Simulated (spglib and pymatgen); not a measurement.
BaTcO3: one structure

An unreduced description of a crystal follows.

```yaml
crystal:
  lattice:
    - [7.67352, 12.98356, -0.89820]
    - [2.50745, -0.54670, -5.20008]
    - [-3.21998, 0.27499, -4.81488]
  atoms:
    - { symbol: Ba, position: [0.22829, 0.78624, 0.69149] }
    - { symbol: Ba, position: [0.54601, 0.46852, 0.00921] }
    - { symbol: Ba, position: [0.04601, 0.30185, 0.84254] }
    - { symbol: Ba, position: [0.88715, 0.79404, 0.01701] }
    - { symbol: Ba, position: [0.72829, 0.61957, 0.52482] }
    - { symbol: Ba, position: [0.38715, 0.29404, 0.51701] }
    - { symbol: O, position: [0.55529, 0.96017, 0.01661] }
    - { symbol: O, position: [0.38715, 0.27920, 0.02443] }
    - { symbol: O, position: [0.88715, 0.28662, 0.03185] }
    - { symbol: O, position: [0.05529, 0.79163, 0.85369] }
    - { symbol: O, position: [0.88715, 0.28662, 0.50959] }
    - { symbol: O, position: [0.05529, 0.79163, 0.35088] }
    - { symbol: O, position: [0.21901, 0.29645, 0.18314] }
    - { symbol: O, position: [0.55529, 0.96017, 0.51942] }
    - { symbol: O, position: [0.21901, 0.29645, 0.68033] }
    - { symbol: O, position: [0.05529, 0.29444, 0.35088] }
    - { symbol: O, position: [0.38715, 0.80146, 0.50217] }
    - { symbol: O, position: [0.88715, 0.80888, 0.50959] }
    - { symbol: O, position: [0.38715, 0.80146, 0.02443] }
    - { symbol: O, position: [0.71901, 0.63072, 0.01460] }
    - { symbol: O, position: [0.71901, 0.12791, 0.51741] }
    - { symbol: O, position: [0.71901, 0.12791, 0.01460] }
    - { symbol: O, position: [0.21901, 0.79364, 0.18314] }
    - { symbol: O, position: [0.55529, 0.45736, 0.51942] }
    - { symbol: Tc, position: [0.63715, 0.04404, 0.76701] }
    - { symbol: Tc, position: [0.29932, 0.04854, 0.09585] }
    - { symbol: Tc, position: [0.79932, 0.21521, 0.26252] }
    - { symbol: Tc, position: [0.97498, 0.03955, 0.43818] }
    - { symbol: Tc, position: [0.47498, 0.87288, 0.27151] }
    - { symbol: Tc, position: [0.13715, 0.54404, 0.26701] }
```

Task: Reduce this cell to its standard setting and name the space group.

Result: Hexagonal, point group 6/mmm, Pearson symbol hP30; the primitive cell holds 30 atoms. Sites, in one of the equivalent choices of origin:

Space group P6₃/mmc (No. 194); a = 5.799 Å, b = 5.799 Å, c = 13.951 Å, α = 90.00°, β = 90.00°, γ = 120.00°

```json
[
 {"atom": "Ba", "site": "4f", "symmetry": "3m.", "x": "0.3333", "y": "0.6667", "z": "0.0911"},
 {"atom": "Ba", "site": "2b", "symmetry": "-6m2", "x": "0.0000", "y": "0.0000", "z": "0.2500"},
 {"atom": "Tc", "site": "4f", "symmetry": "3m.", "x": "0.6667", "y": "0.3333", "z": "0.1622"},
 {"atom": "Tc", "site": "2a", "symmetry": "-3m.", "x": "0.0000", "y": "0.0000", "z": "0.0000"},
 {"atom": "O", "site": "12k", "symmetry": ".m.", "x": "0.3315", "y": "0.1657", "z": "0.0819"},
 {"atom": "O", "site": "6h", "symmetry": "mm2", "x": "0.5074", "y": "0.0148", "z": "0.2500"}
]
```

Structure: Materials Project mp-555174, relaxed with DFT. By spglib and pymatgen, symprec 0.01 Å.
